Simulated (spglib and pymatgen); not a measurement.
Input:

```cif
data_Ge4Se16Tl16
_chemical_formula_sum 'Tl16 Ge4 Se16'
_space_group_name_H-M_alt 'P 1'
_space_group_IT_number 1
_cell_length_a 7.10523
_cell_length_b 7.10523
_cell_length_c 25.41905
_cell_angle_alpha 98.834
_cell_angle_beta 98.834
_cell_angle_gamma 63.999
loop_
_space_group_symop_operation_xyz
  'x, y, z'
loop_
_atom_site_label
_atom_site_type_symbol
_atom_site_fract_x
_atom_site_fract_y
_atom_site_fract_z
_atom_site_occupancy
Tl1 Tl 0.65460 0.72600 0.00290 1
Tl2 Tl 0.34540 0.27400 0.99710 1
Tl3 Tl 0.27400 0.34540 0.49710 1
Tl4 Tl 0.72600 0.65460 0.50290 1
Tl5 Tl 0.10620 0.67260 0.17840 1
Tl6 Tl 0.89380 0.32740 0.82160 1
Tl7 Tl 0.32740 0.89380 0.32160 1
Tl8 Tl 0.67260 0.10620 0.67840 1
Tl9 Tl 0.94340 0.67520 0.33680 1
Tl10 Tl 0.05660 0.32480 0.66320 1
Tl11 Tl 0.32480 0.05660 0.16320 1
Tl12 Tl 0.67520 0.94340 0.83680 1
Tl13 Tl 0.00000 0.00000 0.00000 1
Tl14 Tl 0.00000 0.00000 0.50000 1
Tl15 Tl 0.82000 0.18000 0.25000 1
Tl16 Tl 0.18000 0.82000 0.75000 1
Ge1 Ge 0.68320 0.44160 0.12400 1
Ge2 Ge 0.31680 0.55840 0.87600 1
Ge3 Ge 0.55840 0.31680 0.37600 1
Ge4 Ge 0.44160 0.68320 0.62400 1
Se1 Se 0.97730 0.41490 0.08290 1
Se2 Se 0.02270 0.58510 0.91710 1
Se3 Se 0.58510 0.02270 0.41710 1
Se4 Se 0.41490 0.97730 0.58290 1
Se5 Se 0.36130 0.66710 0.07560 1
Se6 Se 0.63870 0.33290 0.92440 1
Se7 Se 0.33290 0.63870 0.42440 1
Se8 Se 0.66710 0.36130 0.57560 1
Se9 Se 0.90350 0.30070 0.38100 1
Se10 Se 0.09650 0.69930 0.61900 1
Se11 Se 0.69930 0.09650 0.11900 1
Se12 Se 0.30070 0.90350 0.88100 1
Se13 Se 0.69760 0.61440 0.21200 1
Se14 Se 0.30240 0.38560 0.78800 1
Se15 Se 0.38560 0.30240 0.28800 1
Se16 Se 0.61440 0.69760 0.71200 1
```

**Question.** Reduce this cell to its standard setting and name the space group.

**Answer.** Monoclinic, point group 2/m, Pearson symbol mS72; the primitive cell holds 36 atoms. Sites, in one of the equivalent choices of origin:

Space group C2/c (No. 15); a = 12.051 Å, b = 7.530 Å, c = 25.419 Å, α = γ = 90.00°, β = 100.43°

```
atom  site  symmetry       x       y       z
----  ----  --------  ------  ------  ------
Tl      8f         1  0.1903  0.4643  0.0029
Tl      8f         1  0.1106  0.2168  0.3216
Tl      8f         1  0.1907  0.1341  0.1632
Tl      4a        -1  0.0000  0.0000  0.0000
Tl      4e         2  0.0000  0.1800  0.7500
Ge      8f         1  0.0624  0.6208  0.1240
Se      8f         1  0.1961  0.2188  0.5829
Se      8f         1  0.0142  0.3471  0.0756
Se      8f         1  0.3979  0.3014  0.1190
Se      8f         1  0.3440  0.0416  0.2880
```

Structure: Materials Project mp-1196396, relaxed with DFT. By spglib and pymatgen, symprec 0.01 Å.
